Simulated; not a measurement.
Unnamed-code run on the (110) slab of Nb (cut from a parent of space group no. 229; 4 atoms in the cell): self-consistent single point.

Level of theory: PBE (plane waves, PAW; the unnamed code).

The change in words: vacuum of 5 angstrom (first run: 14 Å). Reference geometry:
```
CELL_PARAMETERS angstrom
      2.87217     0.00000     0.00000
     -3.82956     2.70791     0.00000
      0.00000     0.00000    21.03530
ATOMIC_POSITIONS crystal
  Nb 0.00000 0.00000 0.33277
  Nb 0.00000 0.50000 0.44426
  Nb 0.00000 0.00000 0.55574
  Nb 0.00000 0.50000 0.66723
```

Reference input (self-consistent single point, DFT, PBE, plane waves, default PAW files): basis.ecutwfc = 420 eV; kpoints.mp_grid.grid = 13 13 1; hamiltonian.xc = pbe; hamiltonian.pseudopotentials = {kind: paw} (the program's default PAW files); scf.occupations.method = fermi_dirac; scf.occupations.width = 0.1 eV. This run's input differs from it in these lines:

Input for the unnamed code:
```diff
@@ -5,8 +5,8 @@
     - [-3.829564, 2.707911, 0.000000]
-    - [0.000000, 0.000000, 21.035303]
+    - [0.000000, 0.000000, 12.035299]
   atoms:
-    - { symbol: Nb, position: [0.000000, 0.000000, 0.332774] }
-    - { symbol: Nb, position: [1.000000, 0.500000, 0.444258] }
-    - { symbol: Nb, position: [1.000000, 1.000000, 0.555742] }
-    - { symbol: Nb, position: [1.000000, 0.500000, 0.667226] }
+    - { symbol: Nb, position: [0.000000, 0.000000, 0.207722] }
+    - { symbol: Nb, position: [1.000000, 0.500000, 0.402574] }
+    - { symbol: Nb, position: [1.000000, 1.000000, 0.597426] }
+    - { symbol: Nb, position: [1.000000, 0.500000, 0.792278] }
 basis:
```

Output (repeated stretches shortened):

```
SCF iter   1: F=—  HF=-18207.477485 eV  |F-HF|=—  |Δ(HF+E_count)|=         —  Δρ=1.59e-2  dr2=3.96e0  ethr=1.77e-3  ⟨swp⟩=4.2  Hψ=6342  notcnv=0
all-band conjugate gradients solve this SCF's bands
preconditioner: auto → LDOS
SCF iter   2: F=—  HF=-18207.349971 eV  |F-HF|=—  |Δ(HF+E_count)|=   1.28e-1  Δρ=4.12e-3  dr2=1.13e-1  ethr=1.77e-3  ⟨swp⟩=2.0  Hψ=2090  notcnv=0
   [... lines left out ...]
SCF iter   5: F=—  HF=-18207.346586 eV  |F-HF|=—  |Δ(HF+E_count)|=   1.38e-5  Δρ=6.95e-5  dr2=1.27e-5  ethr=7.55e-7  ⟨swp⟩=2.1  Hψ=1977  notcnv=0
SCF iter   6: F=—  HF=-18207.346565 eV  |F-HF|=—  |Δ(HF+E_count)|=   2.10e-5  Δρ=2.53e-5  dr2=8.59e-7  ethr=2.44e-8  ⟨swp⟩=2.0  Hψ=2123  notcnv=0
SCF iter   7: F=—  HF=-18207.346565 eV  |F-HF|=—  |Δ(HF+E_count)|=   1.44e-7  Δρ=8.75e-6  dr2=1.45e-7  ethr=1.92e-10  ⟨swp⟩=6.5  Hψ=6922  notcnv=0
SCF iter   8: F=-18207.346565 eV  HF=-18207.346565 eV  |F-HF|=1.79e-9  |Δ(HF+E_count)|=   5.36e-9  Δρ=2.19e-6  dr2=7.65e-9  ethr=1.92e-10  ⟨swp⟩=4.5  Hψ=4934  notcnv=0
SCF 1 converged in 8 iterations: F = -18207.346565 eV  dr2 = 7.65e-9
Free energy (F): -18207.346565 eV
Internal energy: -18207.157873 eV  (E = F + TS)
E sigma→0 (E₀):  -18207.252219 eV
Entropy (-TS):   -0.188692 eV (-47.173 meV/atom)
Fermi energy:    12.997432 eV
--- Forces (eV/Å), atoms counted from 1 ---
  atom   1  Nb     0.00000000    -0.00000000     0.08156295
  atom   2  Nb    -0.00000000     0.00000000    -0.20459275
  atom   3  Nb     0.00000000    -0.00000000     0.20459275
  atom   4  Nb    -0.00000000     0.00000000    -0.08156295
--- Stress (GPa, compression-positive) ---
       -7.687497       1.067988       0.000000
        1.067988      -6.932315       0.000000
        0.000000       0.000000      -5.880210
  P = ⅓ Tr σ = -6.8333 GPa (-68.333 kbar)
  The stress holds the Pulay correction. Without it, at fixed plane waves, as pw.x and ABINIT print it: P = -6.8555 GPa
```

The run converged in 8 iterations. Against the reference run the free energy falls by 49.1 meV/atom and the largest force goes from 0.427 to 0.205 eV/Å.

The starting cell has typed, rounded lattice constants, without a prior relaxation at this level. The slab is cut from that crystal, and its faces are unrelaxed. Its lattice was rescaled by up to half a per cent. Spin polarisation is off.
